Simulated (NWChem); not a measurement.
```csv
,SMILES,formula,geometry optimised at
A,C[SiH]1OC(=O)O1,C2H4O3Si,B3LYP/6-31G* (spherical d)
B,C#CC([SiH3])=C=CF,C5H5FSi,B3LYP/6-31G* (spherical d)
C,C#C[SiH2][C@H](F)C#C,C5H5FSi,B3LYP/6-31G* (spherical d)
D,O=C1C[Si@H](O)O1,C2H4O3Si,B3LYP/6-31G* (spherical d)
```

Problem. Rank by solvation free energy in water, lowest first, as NWChem gives it at B3LYP/6-31G* with SMD on gas-phase geometries. Flexible species stand in one conformer each, which need not be the lowest.

Solution. D (-9.8 kcal/mol), A (-5.7 kcal/mol), C (0.6 kcal/mol), B (2.5 kcal/mol)
